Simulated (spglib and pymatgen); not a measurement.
Li3YSb2 in P-3m1

```cif
data_Li3Sb2Y
_chemical_formula_sum 'Li3 Y1 Sb2'
_space_group_name_H-M_alt 'P-3m1'
_space_group_IT_number 164
_space_group_name_Hall '-P 3 2"'
_cell_length_a 4.53148
_cell_length_b 4.53148
_cell_length_c 7.18739
_cell_angle_alpha 90.000
_cell_angle_beta 90.000
_cell_angle_gamma 120.000
loop_
_atom_site_label
_atom_site_type_symbol
_atom_site_symmetry_multiplicity
_atom_site_Wyckoff_symbol
_atom_site_fract_x
_atom_site_fract_y
_atom_site_fract_z
_atom_site_occupancy
Li1 Li 2 d 0.66667 0.33333 0.34899 1
Li2 Li 1 b 0.00000 0.00000 0.50000 1
Y1 Y 1 a 0.00000 0.00000 0.00000 1
Sb1 Sb 2 d 0.33333 0.66667 0.24925 1
```

Do the factor-group analysis of the Γ-point phonons.

Point group -3m, 6 atoms in the primitive cell, 18 modes. Γ = 2A1g + 2Eg + 4A2u + 4Eu. Acoustic: A2u + Eu. IR active: 3A2u + 3Eu. Raman active: 2A1g + 2Eg. Silent: none. (Labels as in phonopy's character tables, standard setting.)

Structure: Materials Project mp-1206280, relaxed with DFT. Analysis: spglib and pymatgen, 0.01 Å.
